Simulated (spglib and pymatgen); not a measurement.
The cell below is in an arbitrary setting: basis, origin, orientation and order of atoms are not standard.

```yaml
crystal:
  lattice:
    - [11.27196, 6.01672, -6.25875]
    - [-3.39768, -12.63055, 4.56679]
    - [11.91962, 0.44306, -10.45043]
  atoms:
    - { symbol: Cl, position: [0.20390, 0.05071, 0.61482] }
    - { symbol: Cl, position: [0.55010, 0.05071, 0.76862] }
    - { symbol: Cr, position: [0.71260, 0.78341, 0.60612] }
    - { symbol: Cr, position: [0.20810, 0.27941, 0.11062] }
    - { symbol: Cr, position: [0.50680, 0.78341, 0.31192] }
    - { symbol: Cr, position: [0.00330, 0.27941, 0.81542] }
    - { symbol: F, position: [0.23640, 0.53151, 0.08232] }
    - { symbol: F, position: [0.47920, 0.53151, 0.33952] }
    - { symbol: H, position: [0.17250, 0.23641, 0.35032] }
    - { symbol: H, position: [0.35610, 0.82821, 0.75852] }
    - { symbol: H, position: [0.36110, 0.23641, 0.66172] }
    - { symbol: H, position: [0.54470, 0.82821, 0.06992] }
    - { symbol: O, position: [0.80270, 0.11901, 0.84182] }
    - { symbol: O, position: [0.91210, 0.94401, 0.58022] }
    - { symbol: O, position: [0.76230, 0.15721, 0.05642] }
    - { symbol: O, position: [0.28130, 0.59681, 0.36382] }
    - { symbol: O, position: [0.21670, 0.71941, 0.79042] }
    - { symbol: O, position: [0.95660, 0.38911, 0.86212] }
    - { symbol: O, position: [0.24110, 0.67321, 0.57762] }
    - { symbol: O, position: [0.49950, 0.46741, 0.49342] }
    - { symbol: O, position: [0.50890, 0.90551, 0.30982] }
    - { symbol: O, position: [0.95470, 0.90551, 0.36402] }
    - { symbol: O, position: [0.75790, 0.67321, 0.56082] }
    - { symbol: O, position: [0.47420, 0.38911, 0.84452] }
    - { symbol: O, position: [0.25150, 0.71941, 0.25562] }
    - { symbol: O, position: [0.20470, 0.15721, 0.11402] }
    - { symbol: O, position: [0.46310, 0.34261, 0.16722] }
    - { symbol: O, position: [0.43630, 0.46741, 0.05662] }
    - { symbol: O, position: [0.97570, 0.94401, 0.01662] }
    - { symbol: O, position: [0.73950, 0.11901, 0.40502] }
    - { symbol: O, position: [0.21770, 0.59681, 0.92742] }
    - { symbol: O, position: [0.49790, 0.34261, 0.63242] }
    - { symbol: Pb, position: [0.02810, 0.28191, 0.04092] }
    - { symbol: Pb, position: [0.83260, 0.38031, 0.48612] }
    - { symbol: Pb, position: [0.68770, 0.78131, 0.38072] }
    - { symbol: Pb, position: [0.58060, 0.38031, 0.23812] }
    - { symbol: Pb, position: [0.68890, 0.28191, 0.88012] }
    - { symbol: Pb, position: [0.13290, 0.68021, 0.18582] }
    - { symbol: Pb, position: [0.02690, 0.78131, 0.54152] }
    - { symbol: Pb, position: [0.88010, 0.68021, 0.93862] }
```

**Question.** Determine the space group and list the independent atoms.

**Answer.** Orthorhombic, point group mm2, Pearson symbol oP40; the primitive cell holds 40 atoms. Sites, in one of the equivalent choices of origin:

Space group Pmn2₁ (No. 31); a = 7.717 Å, b = 7.004 Å, c = 11.953 Å, α = 90.00°, β = 90.00°, γ = 90.00°

| atom | site | symmetry | x | y | z |
|---|---|---|---|---|---|
| Cr | 2a | m.. | 0.0000 | 0.6471 | 0.4979 |
| Cr | 2a | m.. | 0.0000 | 0.6476 | 0.0019 |
| H | 4b | 1 | 0.2959 | 0.1557 | 0.7490 |
| Pb | 4b | 1 | 0.2503 | 0.4196 | 0.2497 |
| Pb | 2a | m.. | 0.0000 | 0.1236 | 0.6011 |
| Pb | 2a | m.. | 0.0000 | 0.1240 | 0.9010 |
| Cl | 2a | m.. | 0.0000 | 0.0769 | 0.2306 |
| O | 4b | 1 | 0.3264 | 0.2182 | 0.0109 |
| O | 4b | 1 | 0.3258 | 0.2184 | 0.4881 |
| O | 2a | m.. | 0.0000 | 0.4916 | 0.6081 |
| O | 2a | m.. | 0.0000 | 0.4912 | 0.8922 |
| O | 4b | 1 | 0.1884 | 0.2326 | 0.7503 |
| O | 2a | m.. | 0.0000 | 0.5271 | 0.3758 |
| O | 2a | m.. | 0.0000 | 0.5288 | 0.1241 |
| F | 2a | m.. | 0.5000 | 0.1286 | 0.2498 |

Structure: Materials Project mp-1226437, relaxed with DFT. (spglib and pymatgen; tolerance 0.01 Å.)
